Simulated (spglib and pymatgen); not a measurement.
MoBr₂: orthorhombic, a = 15.3763 Å, b = 11.9532 Å, c = 11.9636 Å, α = 90.00°, β = 90.00°, γ = 90.00°.

### Question
Give the spacings of the planes (010) and (-1 3 1) and the angle between them.

### Answer
d(010) = 11.953 Å, d(-1 3 1) = 3.671 Å, angle between normals 22.9°; both lie in the zone [101].

### Question
Compute d for (013) and (3 3 -2) and their interplanar angle.

### Answer
d(013) = 3.783 Å, d(3 3 -2) = 2.784 Å, angle between normals 102.7°; both lie in the zone [-11 9 -3].

### Question
Give the spacings of the planes (3 -1 2) and (3 2 -1) and the angle between them.

### Answer
d(3 -1 2) = 3.701 Å, d(3 2 -1) = 3.700 Å, angle between normals 82.1°; both lie in the zone [-1 3 3].

Structure: Materials Project mp-29555, relaxed with DFT. (spglib and pymatgen; tolerance 0.01 Å.)
